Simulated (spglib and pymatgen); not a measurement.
Space group Pnma (No. 62); a = 7.1113 Å, b = 10.2533 Å, c = 6.6823 Å, α = β = γ = 90.00°

```
atom  site  symmetry       x       y       z
----  ----  --------  ------  ------  ------
La      8d         1  0.1628  0.0697  0.8245
La      4c       .m.  0.0423  0.2500  0.3553
Ni      4c       .m.  0.1211  0.7500  0.0668
```

All La atoms are moved by 0.15 Å along [100], the rest is kept.

Question: Which space group has the crystal after this change?

Answer: Orthorhombic, point group mm2 (order 4, from 8), Pearson symbol oP16. Sites in one of the equivalent settings:

Space group Pmc2₁ (No. 26); a = 10.253 Å, b = 6.682 Å, c = 7.111 Å, α = 90.00°, β = 90.00°, γ = 90.00°

```
atom  site  symmetry       x       y       z
----  ----  --------  ------  ------  ------
La      4c         1  0.1803  0.5745  0.1839
La      4c         1  0.3197  0.0745  0.3583
La      2a       m..  0.0000  0.1053  0.0634
La      2b       m..  0.5000  0.6053  0.4788
Ni      2a       m..  0.0000  0.3168  0.3789
Ni      2b       m..  0.5000  0.1832  0.6211
```

Coordinates from mp-1189497 of the Materials Project (computed, not measured). (spglib and pymatgen; tolerance 0.01 Å.)
